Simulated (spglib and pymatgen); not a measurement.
# CsHoCdTe3: a form to analyse

```
CsHoCdTe3
1.0
    2.25942    -8.56054     0.00000
    2.25942     8.56054     0.00000
    0.00000     0.00000    11.84231
Cs Ho Cd Te
2 2 2 6
Direct
  0.74946   0.25054   0.75000
  0.25054   0.74946   0.25000
  0.50000   0.50000   0.50000
  0.50000   0.50000   0.00000
  0.96188   0.03812   0.25000
  0.03812   0.96188   0.75000
  0.87934   0.12066   0.04615
  0.12066   0.87934   0.95385
  0.12066   0.87934   0.54615
  0.87934   0.12066   0.45385
  0.43551   0.56449   0.75000
  0.56449   0.43551   0.25000
```

Problem. Reduce this cell to its standard setting and name the space group.

Solution. Orthorhombic, point group mmm, Pearson symbol oS24; the primitive cell holds 12 atoms. Sites, in one of the equivalent choices of origin:

Space group Cmcm (No. 63); a = 4.519 Å, b = 17.121 Å, c = 11.842 Å, α = β = γ = 90.00°

```tsv
atom	site	symmetry	x	y	z
Cs	4c	m2m	0.0000	0.2505	0.2500
Ho	4b	2/m..	0.0000	0.5000	0.0000
Cd	4c	m2m	0.0000	0.0381	0.7500
Te	8f	m..	0.0000	0.1207	0.5461
Te	4c	m2m	0.0000	0.5645	0.2500
```

Structure: Materials Project mp-12490, relaxed with DFT. By spglib and pymatgen, symprec 0.01 Å.
